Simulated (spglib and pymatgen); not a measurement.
# KZrCuS$_{3}$ in Cmcm

Space group Cmcm (No. 63); a = 3.753 Å, b = 14.109 Å, c = 9.807 Å, α = 90.00°, β = 90.00°, γ = 90.00°

| atom | site | symmetry | x | y | z |
|---|---|---|---|---|---|
| K | 4c | m2m | 0.0000 | 0.7450 | 0.2500 |
| Zr | 4a | 2/m.. | 0.0000 | 0.0000 | 0.0000 |
| Cu | 4c | m2m | 0.0000 | 0.4665 | 0.2500 |
| S | 4c | m2m | 0.0000 | 0.0636 | 0.2500 |
| S | 8f | m.. | 0.0000 | 0.3791 | 0.0549 |

List all atoms of the conventional cell.

24 atoms, in fractional coordinates:

```
atom       x       y       z
----  ------  ------  ------
K     0.0000  0.2550  0.7500
K     0.0000  0.7450  0.2500
K     0.5000  0.2450  0.2500
K     0.5000  0.7550  0.7500
Zr    0.0000  0.0000  0.0000
Zr    0.0000  0.0000  0.5000
Zr    0.5000  0.5000  0.0000
Zr    0.5000  0.5000  0.5000
Cu    0.0000  0.4665  0.2500
Cu    0.0000  0.5335  0.7500
Cu    0.5000  0.0335  0.7500
Cu    0.5000  0.9665  0.2500
S     0.0000  0.0636  0.2500
S     0.0000  0.9364  0.7500
S     0.5000  0.4364  0.7500
S     0.5000  0.5636  0.2500
S     0.0000  0.3791  0.0549
S     0.0000  0.3791  0.4451
S     0.0000  0.6209  0.5549
S     0.0000  0.6209  0.9451
S     0.5000  0.1209  0.5549
S     0.5000  0.1209  0.9451
S     0.5000  0.8791  0.0549
S     0.5000  0.8791  0.4451
```

Coordinates from mp-9317 of the Materials Project (computed, not measured). (spglib and pymatgen; tolerance 0.01 Å.)
